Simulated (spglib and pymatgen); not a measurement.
Space group P4₂/mnm (No. 136); a = b = 13.987 Å, c = 3.868 Å, α = β = γ = 90.00°

```json
[
 {"atom": "W", "site": "4f", "symmetry": "m.2m", "x": "0.3930", "y": "0.3930", "z": "0.0000"},
 {"atom": "I", "site": "4g", "symmetry": "m.2m", "x": "0.0992", "y": "0.0992", "z": "0.5000"},
 {"atom": "I", "site": "8i", "symmetry": "m..", "x": "0.1993", "y": "0.4013", "z": "0.0000"},
 {"atom": "O", "site": "4g", "symmetry": "m.2m", "x": "0.3979", "y": "0.3979", "z": "0.5000"}
]
```

In the conventional cell, repeated periodically, the I atom at (0.0992, 0.0992, 0.5000) of the first cell is replaced by Sc; no atom relaxes.

Q: What space group results, and how do the sites split?

A: Orthorhombic, point group mm2 (order 4, from 16), Pearson symbol oS40. Geometry alone; nothing is said of energy. Sites in one of the equivalent settings:

Space group Amm2 (No. 38); a = 3.868 Å, b = c = 19.780 Å, α = β = γ = 90.00°

```
atom  site  symmetry       x       y       z
----  ----  --------  ------  ------  ------
W       2a       mm2  0.0000  0.0000  0.3930
W       2a       mm2  0.0000  0.0000  0.6070
W       4e       m..  0.5000  0.3930  0.5000
I       4d       m..  0.0000  0.4008  0.0000
I       2b       mm2  0.5000  0.5000  0.4008
Sc      2b       mm2  0.5000  0.5000  0.5992
I       4d       m..  0.0000  0.3990  0.1997
I       4d       m..  0.0000  0.1010  0.3003
I       4e       m..  0.5000  0.1997  0.1010
I       4e       m..  0.5000  0.3003  0.3990
O       2b       mm2  0.5000  0.5000  0.8979
O       2b       mm2  0.5000  0.5000  0.1021
O       4d       m..  0.0000  0.1021  0.0000
```

The structure is the DFT-relaxed one (GGA, GGA+U or r2SCAN) of Materials Project entry mp-28573. Worked out with spglib and pymatgen to 0.01 Å.
